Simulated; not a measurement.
Quick settings and what they miss: TiAl (P1, 2 atoms in the cell)

Self-consistent single point.

```
TiAl
1.0
    3.17906     0.00000     0.00000
    0.00000     3.17906     0.00000
    0.00000     0.00000     3.17906
Ti Al
1 1
Direct
  0.00936   0.99861   0.00501
  0.49064   0.50139   0.49499
```

Method of the run: PBEsol, default PAW files made with PBE (plane waves).

Base settings: basis.ecutwfc = 420 eV; kpoints.mp_grid.grid = 10 10 10; hamiltonian.xc = pbesol; hamiltonian.pseudopotentials = {kind: paw} (the program's default PAW files); scf.occupations.method = methfessel_paxton; scf.occupations.width = 0.1 eV.

Tight run (finer mesh or higher cutoff; not a proven limit): basis.ecutwfc: 420 eV → 590 eV; kpoints.mp_grid.grid: 10 10 10 → 14 14 14; scf.convergence.dr2_threshold: default (1e-07 eV) → 1e-09 eV. It gave Fermi level (on the code's own zero) 11.35 eV; pressure -2.33 GPa; largest force (vector length) 0.422 eV/Å.

Quick runs, as changes from the base:
- A: the base itself
- B: basis.ecutwfc: 420 eV → 250 eV; kpoints.mp_grid.grid: 10 10 10 → 6 6 6
- C: basis.ecutwfc: 420 eV → 335 eV; kpoints.mp_grid.grid: 10 10 10 → 6 6 6; kpoints.mp_grid.shift: default → 0.5 0.5 0.5
- D: basis.ecutwfc: 420 eV → 250 eV; kpoints.mp_grid.grid: 10 10 10 → 3 3 3; kpoints.mp_grid.shift: default → 0.5 0.5 0.5; scf.convergence.dr2_threshold: default (1e-07 eV) → 0.001 eV
- E: basis.ecutwfc: 420 eV → 210 eV; kpoints.mp_grid.grid: 10 10 10 → 4 4 4
- F: basis.ecutwfc: 420 eV → 335 eV; kpoints.mp_grid.grid: 10 10 10 → 2 2 2; kpoints.mp_grid.shift: default → 0.5 0.5 0.5

Energies are extrapolated to zero smearing width, which holds to low order in the width alone.

The count of work is k-points × plane waves × bands × iterations; it is no time. 

Pressures in the table are the program's without its Pulay estimate, at a fixed set of plane waves; the tight run's value above holds the estimate.

The starting cell comes from a database of computed structures (which also holds hypothetical and non-ambient phases and stackings), without a prior relaxation at this level. Its atoms were displaced at random from the sites of space group no. 221. Spin polarisation is off.

```
run  energy less tight (meV/atom)  pressure less tight (GPa)  largest miss in a force vector (eV/Å)  count of work / tight
---  ----------------------------  -------------------------  -------------------------------------  ---------------------
A                             1.4                      -0.04                                  0.000                   0.19
B                           603.2                     -34.09                                  0.030                  0.018
C                            18.7                      -1.55                                  0.004                  0.025
D                           603.4                     -35.04                                  0.028                 0.0015
E                          2174.9                     -91.09                                  0.057                 0.0064
F                           586.2                       3.48                                  0.014                 0.0013
```

Among the runs at the tight run's level, the energy misses run from 1.4 to 2174.9 meV/atom.

Keys are those of the program.
